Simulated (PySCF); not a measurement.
C2Br2ClF, SMILES FC(Cl)=C(Br)Br.

Geometry: PBE-D3(BJ)/def2-SVP. The structure was generated by enumeration, and PubChem lists no compound with its InChIKey, so it may never have been made.

Computed with PBE-D3(BJ)/def2-SVP (PySCF 2.14.0).

Frequencies are harmonic and unscaled.

```tsv
mode	ν (cm⁻¹)	IR (km/mol)	Raman (Å⁴/amu)	depolarisation	moving atoms (share of kinetic energy)
1	101	0.1	0.1	0.75	F 50 %, Cl 30 %, Br 16 %
2	135	0.6	0.9	0.69	Br 49 %, Cl 40 %, F 9 %
3	167	0.2	3.1	0.74	Br 73 %, F 11 %, Cl 8 %
4	273	0.1	5.3	0.18	Br 49 %, Cl 32 %, F 15 %
5	275	1.3	0.1	0.75	C 86 %, F 9 %
6	349	1.1	2.2	0.43	F 50 %, Br 22 %, Cl 18 %, C 10 %
7	458	0.3	6.3	0.17	F 44 %, Cl 28 %, C 21 %
8	521	2.0	4.3	0.75	C 94 %
9	775	118.8	1.1	0.33	C 80 %, Cl 13 %
10	878	91.9	2.1	0.26	C 85 %, F 11 %
11	1175	105.5	6.6	0.18	C 72 %, F 27 %
12	1633	71.7	28.3	0.29	C 98 %
```
